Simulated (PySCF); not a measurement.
Gas-phase reaction: 6 SiHF + 4 H = i-Si4H10 + 2 SiF3

Energies from PySCF, thermal terms from the rigid-rotor harmonic-oscillator model, ideal gas at 1 bar. † marks an energy on the PBE0/def2-TZVP geometry and frequencies; other levels use their own. 6-31G* has spherical d functions here. Open shells (unrestricted): H (multiplicity 2), SiF3 (multiplicity 2); the rest are closed-shell singlets. SiHF: computed as isolated molecules; such fragments, hydroxides, amides, oligomers or adducts are transient or little studied in the gas. The harmonic model lacks anharmonicity and excited electronic states, which grow with temperature; levels with a mode under 35 cm⁻¹ are left out. Internal rotation in i-Si4H10 is treated as a harmonic vibration of one conformer, which makes the entropy rough.

| level | ΔE electronic, kJ | ΔH°(298 K), kJ | ΔS°(298 K), J/K | ΔG°(1800 K), kJ |
|---|---|---|---|---|
| HF/6-31G* | -1691 | -1583 | -925 | 79 |
| HF/def2-TZVP† | -1722 | -1621 | -918 | 21 |
| M06-2X/def2-TZVP† | -1886 | -1785 | -918 | -143 |
| PBE/def2-SVP | -1866 | -1769 | -915 | -136 |
| PBE0/def2-TZVP | -1939 | -1837 | -918 | -195 |
| LDA/def2-TZVP† | -2083 | -1982 | -918 | -340 |
ΔH° is lowest at LDA/def2-TZVP† and highest at HF/6-31G*. No reference value is set beside these.
